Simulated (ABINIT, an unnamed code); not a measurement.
Planning a run of ABINIT 10.8.3 on SiC (P6_3mc). The input:

```
acell 3*1.0 Angstrom
rprim 
  3.075694149693 -0.000000000023 0.000000000000
  -1.537847074826 2.663629267917 0.000000000000
  0.000000000000 0.000000000000 10.070646480000
ntypat 2
znucl 14 6
natom 8
typat 1 1 1 1 2 2 2 2
xred 
  0.666666666667 0.333333333333 0.937841980000
  0.333333333333 0.666666666667 0.437841980000
  0.000000000000 0.000000000000 0.687894380000
  0.000000000000 0.000000000000 0.187894380000
  0.666666666667 0.333333333333 0.749802590000
  0.333333333333 0.666666666667 0.249802590000
  0.000000000000 0.000000000000 0.500460050000
  0.000000000000 0.000000000000 0.000460050000
pp_dirpath "pseudos"
pseudos "Si.upf, C.upf"
ecut 37
ngkpt 3 3 1
nshiftk 1
shiftk 0 0 0
kptopt 1
chksymbreak 0
istwfk *1
occopt 1
irdwfk 1
optdriver 3
nband 142
ecuteps 5.2
inclvkb 2
awtr 1
symchi 1
indata_prefix "in"
outdata_prefix "out"
tmpdata_prefix "tmp"
```

```sh
OMP_NUM_THREADS=1 mpirun -n 4 abinit run.abi > log
```

How long will it take on 4 MPI ranks of Arm Neoverse V1, shared host, and how much memory?

It took 15 s; on shared hardware allow 7.6 s to 31 s. Peak host memory was 0.72 GiB.

[Paths, hosts, dates, memory and timing lines, banners, echoed tables and standing remarks are left out of the program output.]

[Logs are printed without paths, hosts, clocks, repeated set-up lines and the standing remarks that a program may print on its own settings, such as how far it seeks lower states.]

[Runs of the session that timed out or met a known fault of the program may be left out.]

[Hosts, paths, dates, database ids (printed as entryN), source tags and the programs' standing remarks are cut or masked in the printed files.]

[G0W0 gaps are taken among the corrected bands and points alone; a level outside them can change the order at an edge.]

[Where the unnamed code stands beside ABINIT at settings called matched, ABINIT's density can come from a denser mesh and the files from another edition; pairs whose starting gaps differed by over 0.03 eV were left out, so agreement reads better than it is.]
